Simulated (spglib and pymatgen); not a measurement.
## MnTlCl3 structure problem

Input:

```cif
data_Cl3MnTl
_chemical_formula_sum 'Mn1 Tl1 Cl3'
_space_group_name_H-M_alt 'P 1'
_space_group_IT_number 1
_cell_length_a 5.06927
_cell_length_b 5.06927
_cell_length_c 5.06927
_cell_angle_alpha 90.000
_cell_angle_beta 90.000
_cell_angle_gamma 90.000
loop_
_space_group_symop_operation_xyz
  'x, y, z'
loop_
_atom_site_label
_atom_site_type_symbol
_atom_site_fract_x
_atom_site_fract_y
_atom_site_fract_z
_atom_site_occupancy
Mn1 Mn 0.50000 0.50000 0.50000 1
Tl1 Tl 0.00000 0.00000 0.00000 1
Cl1 Cl 0.00000 0.50000 0.50000 1
Cl2 Cl 0.50000 0.00000 0.50000 1
Cl3 Cl 0.50000 0.50000 0.00000 1
```

Problem. Find the space group, the conventional cell and the occupied Wyckoff positions.

Solution. Cubic, point group m-3m, Pearson symbol cP5, cubic perovskite structure; the primitive cell holds 5 atoms. Sites, in one of the equivalent choices of origin:

Space group Pm-3m (No. 221); a = 5.069 Å, b = 5.069 Å, c = 5.069 Å, α = 90.00°, β = 90.00°, γ = 90.00°

```json
[
 {"atom": "Mn", "site": "1b", "symmetry": "m-3m", "x": "0.5000", "y": "0.5000", "z": "0.5000"},
 {"atom": "Tl", "site": "1a", "symmetry": "m-3m", "x": "0.0000", "y": "0.0000", "z": "0.0000"},
 {"atom": "Cl", "site": "3c", "symmetry": "4/mm.m", "x": "0.0000", "y": "0.5000", "z": "0.5000"}
]
```

The structure is the DFT-relaxed one (GGA, GGA+U or r2SCAN) of Materials Project entry mp-570290. Analysis: spglib and pymatgen, 0.01 Å.
